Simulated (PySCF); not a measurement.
Gas-phase reaction: P4 + 4 H2 = 4 PH2

Computed with PySCF and rigid-rotor harmonic-oscillator thermochemistry at 1 bar. † marks an energy on the PBE0/def2-TZVP geometry and frequencies; other levels use their own. MP2 freezes the core. Open shells (unrestricted): PH2 (multiplicity 2); the rest are closed-shell singlets. B3LYP is the form with VWN-RPA correlation. PH2: computed as isolated molecules; such fragments, hydroxides, amides, oligomers or adducts are transient or little studied in the gas. MP2 isn't extrapolated to the basis-set limit; its ΔH°(298 K) is 375.5 kJ in def2-SVP and 522.4 kJ in def2-TZVPP. The harmonic model lacks anharmonicity and excited electronic states, which grow with temperature; levels with a mode under 35 cm⁻¹ are left out.

ΔH° and ΔS° at 298 K: B3LYP/def2-TZVP† 374 kJ, 51 J/K; HF/def2-TZVP† 94 kJ, 51 J/K; MP2/def2-TZVPP† 522 kJ, 51 J/K; PBE/def2-SVP 405 kJ, 49 J/K; ωB97X-V/def2-TZVP† 419 kJ, 51 J/K.

Q: With the heat capacities included, give log10 K (1 bar) at 500, 800, 1600, 1800, 2500 K from B3LYP/def2-TZVP†, HF/def2-TZVP†, MP2/def2-TZVPP†, PBE/def2-SVP, ωB97X-V/def2-TZVP†.

A: 
```tsv
T (K)	B3LYP/def2-TZVP†	HF/def2-TZVP†	MP2/def2-TZVPP†	PBE/def2-SVP	ωB97X-V/def2-TZVP†
500	-36.7	-7.4	-52.2	-40.0	-41.4
800	-22.6	-4.2	-32.2	-24.7	-25.5
1600	-11.1	-1.9	-15.9	-12.2	-12.5
1800	-9.8	-1.7	-14.1	-10.8	-11.1
2500	-7.0	-1.1	-10.1	-7.7	-7.9
```
